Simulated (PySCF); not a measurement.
Gas-phase reaction: 3 (CH3)3SiCl + HCl ⇌ H2CSiH2 + 2 Cl2 + 2 Si(CH3)4

Computed with PySCF and rigid-rotor harmonic-oscillator thermochemistry at 1 bar. † marks an energy on the PBE0/def2-TZVP geometry and frequencies; other levels use their own. MP2 freezes the core. All species are closed-shell singlets. H2CSiH2: computed as isolated molecules; such fragments, hydroxides, amides, oligomers or adducts are transient or little studied in the gas. MP2 isn't extrapolated to the basis-set limit.

PBE0/def2-SVP† gives ΔH°(298 K) = 925 kJ.

**Question.** What do PBE0/def2-TZVP, M06-2X/def2-TZVP†, MP2/def2-SVP† give?

**Answer.** PBE0/def2-TZVP: 890 kJ; M06-2X/def2-TZVP†: 901 kJ; MP2/def2-SVP†: 950 kJ. For scale, ΔH°(298 K) is 925 kJ at this level, 902 kJ at ωB97M-V/def2-TZVP†, and runs from 632 to 958 kJ over the 18 levels computed.
